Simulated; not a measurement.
C2H2, SMILES `[C]=C` (charge 0, multiplicity 1).

These are frozen-core CCSDT(Q)/6-31g // B3LYP-D3(BJ)/def2-TZVP in values and carry that method's errors.

Input for the program:
```yaml
crystal:
  periodic: [false, false, false]
  atoms:
    - { symbol: C, position_ang: [1.241625, -0.066911, -0.028246] }
    - { symbol: C, position_ang: [-0.047044, 0.001954, 0.001064] }
    - { symbol: H, position_ang: [-0.649174, -0.903359, 0.007925] }
    - { symbol: H, position_ang: [-0.545408, 0.968315, 0.019258] }
basis:
  gaussian: { orbitals: "6-31g" }
correlation:
  method: ccsdt_q
```

Output:

```
Functional definition: HF
510 factors; integrals over basis functions are off by at most 6.3e-8 eV
mean field evaluation 1: about -2087.1440 eV, gradient 1.6e1 eV
mean field evaluation 2: about -2087.1486 eV, gradient 1.6e1 eV
mean field evaluation 4: about -2088.0421 eV, gradient 2.2e0 eV
mean field evaluation 8: about -2088.0646 eV, gradient 2.7e-5 eV
mean field evaluation 16: about -2088.0384 eV, gradient 2.2e0 eV
mean field -2088.06428477 eV, -76.7349471246 hartree, gradient 2.3e-6 eV, S^2 0.000000; 0 other end points of the search recorded, 0 dependent functions left out; unrestricted orbitals would lower it
2 core orbitals not correlated
reference -2088.06428477 eV, -76.7349471246 hartree; 5, 5 occupied and 15, 15 virtual orbitals, 510 factors
second order -4.15760195 eV of doubles, -0.00000000 eV of singles
cycle   1  -4.53266277 eV  change   -3.8e-1 eV  update   8.1e-2
cycle   2  -4.85384695 eV  change   -3.2e-1 eV  update   3.7e-2
cycle   3  -5.02421548 eV  change   -1.7e-1 eV  update   2.1e-2
cycle   4  -5.01876709 eV  change    5.4e-3 eV  update   5.9e-3
cycle   5  -5.01699352 eV  change    1.8e-3 eV  update   3.2e-3
cycle   6  -5.01938022 eV  change   -2.4e-3 eV  update   1.3e-3
cycle   7  -5.01899779 eV  change    3.8e-4 eV  update   5.9e-4
cycle   8  -5.01888457 eV  change    1.1e-4 eV  update   2.2e-4
cycle   9  -5.01902066 eV  change   -1.4e-4 eV  update   6.8e-5
cycle  10  -5.01899027 eV  change    3.0e-5 eV  update   2.7e-5
cycle  11  -5.01899654 eV  change   -6.3e-6 eV  update   1.1e-5
cycle  12  -5.01899888 eV  change   -2.3e-6 eV  update   3.8e-6
cycle  13  -5.01900308 eV  change   -4.2e-6 eV  update   1.8e-6
cycle  14  -5.01900442 eV  change   -1.3e-6 eV  update   5.9e-7
cycle  15  -5.01900458 eV  change   -1.6e-7 eV  update   2.4e-7
perturbative correction -0.00971586 eV, -0.0003570514 hartree
Total energy: -2093.09300522 eV, -76.9197491924 hartree
```
